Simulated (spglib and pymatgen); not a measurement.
Be3N2: a form to analyse

```yaml
crystal:
  lattice:
    - [2.84168, 0.00000, 0.00000]
    - [-1.42084, 2.46097, 0.00000]
    - [0.00000, 0.00000, 9.74684]
  atoms:
    - { symbol: Be, position: [0.33333, 0.66667, 0.07849] }
    - { symbol: Be, position: [0.66667, 0.33333, 0.92151] }
    - { symbol: Be, position: [0.66667, 0.33333, 0.57849] }
    - { symbol: Be, position: [0.33333, 0.66667, 0.42151] }
    - { symbol: Be, position: [0.00000, 0.00000, 0.25000] }
    - { symbol: Be, position: [0.00000, 0.00000, 0.75000] }
    - { symbol: N, position: [0.00000, 0.00000, 0.00000] }
    - { symbol: N, position: [0.00000, 0.00000, 0.50000] }
    - { symbol: N, position: [0.33333, 0.66667, 0.25000] }
    - { symbol: N, position: [0.66667, 0.33333, 0.75000] }
```

**Question.** Compute the reciprocal basis b1, b2, b3 (a_i·b_j = 2π δ_ij).

**Answer.** rows in 1/Å:
```
2.2111  1.2766  0.0000
0.0000  2.5531  0.0000
0.0000  0.0000  0.6446
```

Zone volume 3.639 Å⁻³.

**Question.** How many irreducible k-points remain of a Γ-centred 12×12×4 mesh, with time reversal?

**Answer.** 57 of 576.

**Question.** Give a standard band path and its points in this reciprocal basis.

**Answer.** This is not unique; one that fits is the path of Hinuma et al. (seekpath, lattice type hP2): Γ–M, M–K, K–Γ, Γ–A, A–L, L–H, H–A, L–M, H–K.

| point | k1 | k2 | k3 |
|---|---|---|---|
| Γ | 0.0000 | 0.0000 | 0.0000 |
| M | 0.5000 | 0.0000 | 0.0000 |
| K | 0.3333 | 0.3333 | 0.0000 |
| A | 0.0000 | 0.0000 | 0.5000 |
| L | 0.5000 | 0.0000 | 0.5000 |
| H | 0.3333 | 0.3333 | 0.5000 |

Coordinates from mp-6977 of the Materials Project (computed, not measured). (spglib and pymatgen; tolerance 0.01 Å.)
